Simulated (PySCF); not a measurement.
Gas-phase reaction: SnH₂ + SnH₄ + Cl₂ = 2 SnH₃Cl

Method: PySCF energies (xtb for GFN2) plus ideal-gas RRHO corrections (1 bar). † marks an energy on the PBE0/def2-TZVP geometry and frequencies; other levels use their own. MP2 and CCSD(T) freeze the core. All species are closed-shell singlets. B3LYP is the form with VWN-RPA correlation. Sn: scalar-relativistic def2 core potential, no spin-orbit coupling. SnH₂, SnH₃Cl: computed as isolated molecules; such fragments, hydroxides, amides, oligomers or adducts are transient or little studied in the gas. MP2 isn't extrapolated to the basis-set limit; its ΔH°(298 K) is -451.1 kJ in def2-SVP and -436.9 kJ in def2-TZVPP. CCSD(T) isn't extrapolated to the basis-set limit; its ΔH°(298 K) is -418.3 kJ in def2-SVP and -417.6 kJ in def2-TZVPP. The harmonic model lacks anharmonicity and excited electronic states, which grow with temperature; levels with a mode under 35 cm⁻¹ are left out.

ΔH° and ΔS° at 298 K: B3LYP/def2-TZVP† -387 kJ, -129 J/K; CCSD(T)/def2-SVP† -418 kJ, -129 J/K; CCSD(T)/def2-TZVPP† -418 kJ, -129 J/K; GFN2-xTB -208 kJ, -124 J/K; MP2/def2-SVP† -451 kJ, -129 J/K; PBE0/def2-QZVP† -414 kJ, -129 J/K.

### Question
With the heat capacities included, give log10 K (1 bar) at 500, 600, 1800, 2000, 2500 K from B3LYP/def2-TZVP†, CCSD(T)/def2-SVP†, CCSD(T)/def2-TZVPP†, GFN2-xTB, MP2/def2-SVP†, PBE0/def2-QZVP†.

### Answer
```tsv
T (K)	B3LYP/def2-TZVP†	CCSD(T)/def2-SVP†	CCSD(T)/def2-TZVPP†	GFN2-xTB	MP2/def2-SVP†	PBE0/def2-QZVP†
500	33.7	37.0	36.9	15.3	40.4	36.6
600	27.0	29.7	29.7	11.8	32.6	29.4
1800	4.9	5.8	5.8	0.1	6.7	5.7
2000	3.8	4.6	4.6	-0.4	5.5	4.5
2500	1.9	2.5	2.5	-1.4	3.2	2.4
```
